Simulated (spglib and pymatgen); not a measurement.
Simulated powder pattern, Co Kα, λ = 1.79026 Å (kinematic, ideal powder, no thermal factors, no anomalous dispersion; the 14 strongest lines at most, above 1 %, up to 2θ = 90°):

```json
[
 {"2θ (°)": "11.03", "I/Imax (%)": "25"},
 {"2θ (°)": "20.77", "I/Imax (%)": "18"},
 {"2θ (°)": "37.41", "I/Imax (%)": "13"},
 {"2θ (°)": "37.74", "I/Imax (%)": "66"},
 {"2θ (°)": "39.12", "I/Imax (%)": "100"},
 {"2θ (°)": "39.61", "I/Imax (%)": "33"},
 {"2θ (°)": "41.17", "I/Imax (%)": "24"},
 {"2θ (°)": "41.38", "I/Imax (%)": "38"},
 {"2θ (°)": "41.47", "I/Imax (%)": "52"},
 {"2θ (°)": "42.27", "I/Imax (%)": "26"},
 {"2θ (°)": "56.46", "I/Imax (%)": "27"},
 {"2θ (°)": "71.17", "I/Imax (%)": "12"},
 {"2θ (°)": "72.37", "I/Imax (%)": "15"},
 {"2θ (°)": "72.73", "I/Imax (%)": "12"}
]
```

Question: Pick the candidate that matches the pattern.
(A) Nd2Pt2O7, Fd-3m, origin choice 1 (No. 227), a = b = c = 10.4322 Å, α = β = γ = 90.00°
(B) Nd5(In2Pt)2, Pbam (No. 55), a = 8.2643 Å, b = 18.6332 Å, c = 3.7846 Å, α = β = γ = 90.00°
(C) Ce(InPt)2, P2₁/m (No. 11), a = 10.2795 Å, b = 4.4986 Å, c = 10.3123 Å, α = γ = 90.00°, β = 117.34°
(D) Sm5(In2Pt)2, Pbam (No. 55), a = 8.1852 Å, b = 18.4774 Å, c = 3.7241 Å, α = β = γ = 90.00°

Answer: B, Nd5(In2Pt)2, Pbam (No. 55), a = 8.2643 Å, b = 18.6332 Å, c = 3.7846 Å, α = β = γ = 90.00°

Other candidates: Nd2Pt2O7, DFT-relaxed, Materials Project mp-9765; Ce(InPt)2, DFT-relaxed, Materials Project mp-602328; Sm5(In2Pt)2, DFT-relaxed, Materials Project mp-1209194.

The structure is the DFT-relaxed one (GGA, GGA+U or r2SCAN) of Materials Project entry mp-1210100. Worked out with spglib and pymatgen to 0.01 Å.
